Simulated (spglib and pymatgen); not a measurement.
Space group P4₂/mnm (No. 136); a = b = 8.1131 Å, c = 7.5409 Å, α = β = γ = 90.00°

```json
[
 {"atom": "Er", "site": "4d", "symmetry": "-4..", "x": "0.0000", "y": "0.5000", "z": "0.2500"},
 {"atom": "Er", "site": "4f", "symmetry": "m.2m", "x": "0.1515", "y": "0.1515", "z": "0.0000"},
 {"atom": "Er", "site": "4g", "symmetry": "m.2m", "x": "0.2014", "y": "0.2014", "z": "0.5000"},
 {"atom": "Al", "site": "8j", "symmetry": "..m", "x": "0.3814", "y": "0.3814", "z": "0.1974"}
]
```

### Question
List all atoms of the conventional cell.

### Answer
20 atoms, in fractional coordinates:

| atom | x | y | z |
|---|---|---|---|
| Er | 0.0000 | 0.5000 | 0.2500 |
| Er | 0.0000 | 0.5000 | 0.7500 |
| Er | 0.5000 | 0.0000 | 0.2500 |
| Er | 0.5000 | 0.0000 | 0.7500 |
| Er | 0.1515 | 0.1515 | 0.0000 |
| Er | 0.3485 | 0.6515 | 0.5000 |
| Er | 0.6515 | 0.3485 | 0.5000 |
| Er | 0.8485 | 0.8485 | 0.0000 |
| Er | 0.2014 | 0.2014 | 0.5000 |
| Er | 0.2986 | 0.7014 | 0.0000 |
| Er | 0.7014 | 0.2986 | 0.0000 |
| Er | 0.7986 | 0.7986 | 0.5000 |
| Al | 0.1186 | 0.8814 | 0.3026 |
| Al | 0.1186 | 0.8814 | 0.6974 |
| Al | 0.3814 | 0.3814 | 0.1974 |
| Al | 0.3814 | 0.3814 | 0.8026 |
| Al | 0.6186 | 0.6186 | 0.1974 |
| Al | 0.6186 | 0.6186 | 0.8026 |
| Al | 0.8814 | 0.1186 | 0.3026 |
| Al | 0.8814 | 0.1186 | 0.6974 |

Coordinates from mp-31181 of the Materials Project (computed, not measured). Worked out with spglib and pymatgen to 0.01 Å.
